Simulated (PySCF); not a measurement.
Gas-phase reaction: 3 HBO2 + 3 H = B3O3H3 + 3 OH

Method: PySCF energies plus ideal-gas RRHO corrections (1 bar). The comparison is the NASA 1993 polynomial table, which mixes measured and estimated data. After a fit of one offset per element over all species, the range-separated, M06-2X, PBE0/def2-QZVP and CCSD(T)/def2-TZVPP enthalpies, where run, lie to one side of the table for B3O3H3 (+31 kJ/mol): a fault of the table's entry, another state or a shared error of the levels is possible; this was not checked at source. † marks an energy on the PBE0/def2-TZVP geometry and frequencies; other levels use their own. 6-31G* has spherical d functions here. Open shells (unrestricted): H (multiplicity 2), OH (multiplicity 2); the rest are closed-shell singlets. Spin-orbit splitting is ignored; it lowers the true energy and changes the entropy of OH. The table's entry may be an old estimate for HBO2, B3O3H3, OH (not checked at source).

```tsv
level	ΔH°(298 K), kJ
table	-71.6
HF/6-31G*	-272.7
M06-2X/def2-TZVP†	[?]
PBE/def2-SVP	50.3
PBE0/def2-SVP†	-46.8
PBE0/def2-TZVP	[?]
ωB97X-V/def2-TZVP†	[?]
```

Question: Some entries are withheld; supply them.

Answer: 
- M06-2X/def2-TZVP†, ΔH°(298 K), kJ: -65.7
- PBE0/def2-TZVP, ΔH°(298 K), kJ: -70.0
- ωB97X-V/def2-TZVP†, ΔH°(298 K), kJ: -91.7
